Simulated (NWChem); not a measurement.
```tsv
	SMILES	formula	geometry optimised at
A	[CH3][Al]([Cl])[I]	CH3AlClI	PBE0/def2-SVP
B	[Sn]([NH2])[NH2]	SnN2H4, singlet	PBE0/def2-SVP
C	[SiH3][Pb][Br]	PbSiH3Br, singlet	PBE0/def2-SVP
D	CC(F)=C(Cl)Cl	C3H3Cl2F	PBE0/def2-SVP
```

Q: Rank by dipole moment, lowest first, as NWChem gives it at M05-2X/def2-SVP; def2 core potentials past Kr. Flexible species stand in one conformer each, which need not be the lowest.

A: B (1.01 D), D (2.00 D), A (2.25 D), C (3.96 D)
